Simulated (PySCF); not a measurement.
CH7FN2Si2, SMILES N[Si@H]1NC[Si@H]1F. Atoms are numbered in the order given.

```xyz
13

N      1.7442    -1.7580    -0.2137
Si     0.1754    -1.1128    -0.5173
N     -0.8563    -0.9792     0.8862
C     -1.3148     0.4027     1.1145
Si    -0.4177     1.1605    -0.4014
F      0.7372     2.2452     0.0289
H      2.2086    -2.3658    -0.8796
H      2.3947    -1.3292     0.4362
H     -0.3171    -1.9484    -1.6565
H     -1.1707    -1.7027     1.5280
H     -0.9709     0.8269     2.0775
H     -2.4153     0.5153     1.0750
H     -1.2982     1.8743    -1.3731
```

Geometry optimised at B3LYP-D3(BJ)/def2-SVP. The structure was generated by enumeration; whether it is a known compound was not checked. Other conformers were not sampled.

All values below come from TDDFT-LC-ωPBE/def2-SVPD in PySCF 2.14.0.

Vertical excitations. The molecule is in vacuum.

```tsv
state	energy (eV)	λ (nm)	f	main pairs
S1	5.80	214	0.019	HOMO→LUMO 76 %
S2	6.43	193	0.015	HOMO−1→LUMO 73 %
S3	6.63	187	0.017	HOMO→LUMO+1 66 %, HOMO−1→LUMO+1 16 %
S4	7.03	176	0.040	HOMO−1→LUMO+1 46 %, HOMO→LUMO+2 17 %, HOMO→LUMO+3 8 %
S5	7.15	173	0.027	HOMO−2→LUMO 40 %, HOMO→LUMO+2 17 %, HOMO−1→LUMO+1 14 %
S6	7.31	170	0.140	HOMO→LUMO+2 32 %, HOMO→LUMO+3 19 %, HOMO→LUMO+4 12 %, HOMO−1→LUMO+2 10 %
S7	7.42	167	0.017	HOMO−3→LUMO 36 %, HOMO−2→LUMO 16 %, HOMO→LUMO+3 13 %, HOMO→LUMO+4 6 %
S8	7.64	162	0.246	HOMO−1→LUMO+2 43 %, HOMO−1→LUMO+3 13 %, HOMO→LUMO+4 10 %, HOMO−1→LUMO+4 9 %
S9	7.89	157	0.030	HOMO→LUMO+3 31 %, HOMO→LUMO+4 12 %, HOMO−3→LUMO 7 %, HOMO−1→LUMO+2 7 %
S10	8.14	152	0.022	HOMO−1→LUMO+3 46 %, HOMO→LUMO+7 9 %, HOMO−1→LUMO+2 7 %
T1	4.89	254	0	HOMO→LUMO 62 %, HOMO−1→LUMO 14 %
T2	5.82	213	0	HOMO−1→LUMO 61 %, HOMO→LUMO 16 %
T3	6.04	205	0	HOMO→LUMO+1 31 %, HOMO→LUMO+2 22 %, HOMO−1→LUMO+2 6 %, HOMO→LUMO+5 6 %
T4	6.19	200	0	HOMO→LUMO+1 32 %, HOMO→LUMO+4 16 %, HOMO→LUMO+3 16 %, HOMO→LUMO+2 8 %
```
Triplets are in the Tamm–Dancoff approximation, which puts them higher than full response would, so one can lie above its singlet here.
